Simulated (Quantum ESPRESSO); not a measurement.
Quantum ESPRESSO run on Li2S (I4mm, 3 atoms in the cell): self-consistent single point.

Level of theory: LDA (PW92), PseudoDojo standard norm-conserving (LDA) pseudopotentials (plane waves; Quantum ESPRESSO).

```
CELL_PARAMETERS angstrom
      0.00000     2.84570     2.84570
      2.84570     0.00000     2.84570
      2.84570     2.84570     0.00000
ATOMIC_POSITIONS crystal
  Li 0.25000 0.25000 0.25000
  Li 0.75000 0.75000 0.75000
  S  0.00878 0.00878 0.99122
```

Reference input (self-consistent single point, DFT, LDA (PW92), plane waves, PseudoDojo standard norm-conserving (LDA) pseudopotentials): ecutwfc = 75 Ry; occupations = smearing; smearing = fermi-dirac; degauss = 0.000734986 Ry; potentials = {Li: Li.upf, S: S.upf}; K_POINTS = automatic 7 7 7 0 0 0; conv_thr = 1e-09 Ry; mixing_beta = 0.3. This run's input differs from it in these lines:

```diff
@@ -9,5 +9,3 @@
 &SYSTEM
-  ibrav = 7
-  celldm(1) = 7.6050658485
-  celldm(3) = 1.414213562373
+  ibrav = 0
   nat = 3
@@ -26,8 +24,12 @@
 S     32.0600  S.upf
+CELL_PARAMETERS {angstrom}
+   0.0000000000     2.8457000000     2.8457000000
+   2.8457000000     0.0000000000     2.8457000000
+   2.8457000000     2.8457000000     0.0000000000
 ATOMIC_POSITIONS {crystal}
-Li    0.5000000000   -0.2500000000    0.2500000000
-Li    1.5000000000   -0.7500000000    0.7500000000
-S     0.0175700000   -0.0087850000   -0.0087850000
+Li    0.2500000000    0.2500000000    0.2500000000
+Li    0.7500000000    0.7500000000    0.7500000000
+S     0.0087850000    0.0087850000   -0.0087850000
 K_POINTS {automatic}
-7 7 7  0 0 0
+6 6 6  1 1 1
```

The program printed (abridged):

```
     Self-consistent Calculation

     iteration #  1     ecut=    75.00 Ry     beta= 0.30

---- Real-time Memory Report at c_bands before calling an iterative solver
            85 MiB given to the printing process from OS
            57 MiB allocation reported by mallinfo(arena+hblkhd)
------------------

     Threshold (ethr) on eigenvalues was too large:
     Diagonalizing with lowered threshold

---- Real-time Memory Report at c_bands before calling an iterative solver
            89 MiB given to the printing process from OS
            58 MiB allocation reported by mallinfo(arena+hblkhd)
------------------

   [... lines left out ...]

---- Real-time Memory Report at c_bands before calling an iterative solver
            99 MiB given to the printing process from OS
            71 MiB allocation reported by mallinfo(arena+hblkhd)
------------------

     total energy              =     -50.89000017 Ry
     estimated scf accuracy    <          2.3E-09 Ry

     iteration # 11     ecut=    75.00 Ry     beta= 0.30

---- Real-time Memory Report at c_bands before calling an iterative solver
            99 MiB given to the printing process from OS
            71 MiB allocation reported by mallinfo(arena+hblkhd)
------------------
     End of self-consistent calculation

     the Fermi energy is     2.5594 ev

!    total energy              =     -50.89000017 Ry
     estimated scf accuracy    <          6.8E-12 Ry
     smearing contrib. (-TS)   =       0.00000000 Ry
     internal energy E=F+TS    =     -50.89000017 Ry

     convergence has been achieved in  11 iterations

     Forces acting on atoms (cartesian axes, Ry/au):

     atom    1 type  1   force =     0.00000000    0.00000000    0.00341019
     atom    2 type  1   force =     0.00000000   -0.00000000    0.00341019
     atom    3 type  2   force =     0.00000000    0.00000000   -0.00682038

     Total force =     0.008353     Total SCF correction =     0.000000

          total   stress  (Ry/bohr**3)                   (kbar)     P=      -26.40
  -0.00017863  -0.00000000  -0.00000000          -26.28       -0.00       -0.00
  -0.00000000  -0.00017863  -0.00000000           -0.00      -26.28       -0.00
  -0.00000000  -0.00000000  -0.00018118           -0.00       -0.00      -26.65

   JOB DONE.
```

The run converged in 11 iterations. Against the reference run the free energy stays essentially unchanged (within 1 meV/atom), the pressure stays at -2.64 GPa, the largest force stays at 0.175 eV/Å and the gap on the mesh goes from 3.313 to 3.444 eV.

The starting cell has typed, rounded lattice constants, without a prior relaxation at this level. Its lattice was rescaled by up to half a per cent. One atom was moved a little off its site on purpose. The shifted mesh does not hold Γ, so a gap read on it misses any band edge there.

Cost on one core of a shared machine: roughly 60 s.
